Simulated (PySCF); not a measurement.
Gas-phase reaction: 2 CH₃ → C₂H₂ (acetylene) + 4 H

Method: PySCF energies plus ideal-gas RRHO corrections (1 bar). The comparison is the NASA 1993 polynomial table, which mixes measured and estimated data. † marks an energy on the PBE0/def2-TZVP geometry and frequencies. MP2 freezes the core. Open shells (unrestricted): CH₃ (multiplicity 2), H (multiplicity 2); the rest are closed-shell singlets. MP2 isn't extrapolated to the basis-set limit.

MP2/def2-SVP† gives ΔH°(298 K) = 725.8 kJ.

### Question
What does PBE0/def2-QZVP† give, and where does the table lie?

### Answer
PBE0/def2-QZVP†: 816.7 kJ. Table: 806.4 kJ.
